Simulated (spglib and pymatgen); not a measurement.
CdI2 structure problem

A powder of CdI₂ is trigonal.

Simulated powder pattern, Cu Kα, λ = 1.54184 Å (kinematic, ideal powder, no thermal factors, no anomalous dispersion; the 18 strongest lines at most, above 1 %, up to 2θ = 90°):

```tsv
2θ (°)	I/Imax (%)
12.16	90
24.45	17
26.34	16
26.63	53
27.26	100
28.31	18
28.68	15
31.16	20
32.07	33
33.50	16
37.10	23
42.12	88
43.99	27
44.00	22
50.12	16
50.90	17
67.48	39
76.99	15
```

Task: Assign Miller indices and find the cell.

Result: Centring R, a = 4.291 Å, b = 4.291 Å, c = 131.052 Å, α = 90.00°, β = 90.00°, γ = 120.00°. Lines: 12.16° (0 0 0 18), 24.45° (0 0 0 36), 26.34° (1 0 -1 16), 26.63° (0 1 -1 17), 27.26° (1 0 -1 19), 28.31° (1 0 -1 22), 28.68° (0 1 -1 23), 31.16° (0 1 -1 29), 32.07° (1 0 -1 31), 33.50° (1 0 -1 34), 37.10° (0 1 -1 41), 42.12° (1 1 -2 0), 43.99° (0 1 -1 53), 44.00° (1 1 -2 18), 50.12° (0 0 0 72), 50.90° (0 2 -2 19), 67.48° (1 1 -2 72), 76.99° (3 0 -3 0). The structure behind the pattern has space group R3m, hexagonal axes (No. 160); the lines alone need not fix it.

Structure: Materials Project mp-1188728, relaxed with DFT. By spglib and pymatgen, symprec 0.01 Å.
